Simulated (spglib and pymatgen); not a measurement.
Film: MoW, Cmmm (No. 65), a = 3.1586 Å, b = 4.4686 Å, c = 4.4866 Å, α = β = γ = 90.00°.

Substrate: MgO, Fm-3m (No. 225), a = b = c = 4.1940 Å, α = β = γ = 90.00°; face (001).

**Question.** Find a small coincidence cell for low-index faces of MoW on MgO (001), and its misfit.

**Answer.** Several could match; the one computed here: lattice matching after Zur and McGill, cells up to 250 Å², about 3 % in length and 1 % in angle, strain as put on the film; geometry alone, chemistry at the interface ignored.

| film face | film meshes | substrate meshes | area (Å²) | side 1 (Å) | side 2 (Å) | angle (°) | strain 1 (%) | strain 2 (%) |
|---|---|---|---|---|---|---|---|---|
| (100) | 4 | 9 | 79.2 | 8.90 | 8.90 | 90.0 | -0.5 | -0.9 |
| (010) | 11 | 17 | 149.5 | 9.38 | 15.97 | 86.6 | -1.4 | -2.7 |
| (001) | 22 | 17 | 149.5 | 9.38 | 15.97 | 86.6 | -1.1 | -2.7 |
| (110) | 12 | 17 | 149.5 | 9.38 | 15.97 | 86.6 | +0.3 | +1.3 |

MgO: Coordinates from mp-1265 of the Materials Project (computed, not measured).

Coordinates from mp-1221387 of the Materials Project (computed, not measured). Analysis: spglib and pymatgen, 0.01 Å.
